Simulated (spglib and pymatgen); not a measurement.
V2AsC in P6₃/mmc

Space group P6₃/mmc (No. 194); a = b = 3.114 Å, c = 11.252 Å, α = β = 90.00°, γ = 120.00°

```json
[
 {"atom": "V", "site": "4f", "symmetry": "3m.", "x": "0.3333", "y": "0.6667", "z": "0.0919"},
 {"atom": "As", "site": "2d", "symmetry": "-6m2", "x": "0.6667", "y": "0.3333", "z": "0.2500"},
 {"atom": "C", "site": "2a", "symmetry": "-3m.", "x": "0.0000", "y": "0.0000", "z": "0.0000"}
]
```

In the conventional cell, repeated periodically, the As atom at (0.6667, 0.3333, 0.2500) of the first cell is replaced by Sc; no atom relaxes.

Q: What space group results, and how do the sites split?

A: Hexagonal, point group -6m2 (order 12, from 24), Pearson symbol hP8. Geometry alone; nothing is said of energy. Sites in one of the equivalent settings:

Space group P-6m2 (No. 187); a = 3.114 Å, b = 3.114 Å, c = 11.252 Å, α = 90.00°, β = 90.00°, γ = 120.00°

```csv
atom,site,symmetry,x,y,z
V,2i,3m.,0.6667,0.3333,0.3419
V,2h,3m.,0.3333,0.6667,0.1581
Sc,1e,-6m2,0.6667,0.3333,0.0000
As,1d,-6m2,0.3333,0.6667,0.5000
C,2g,3m.,0.0000,0.0000,0.2500
```

Coordinates from mp-10046 of the Materials Project (computed, not measured). (spglib and pymatgen; tolerance 0.01 Å.)
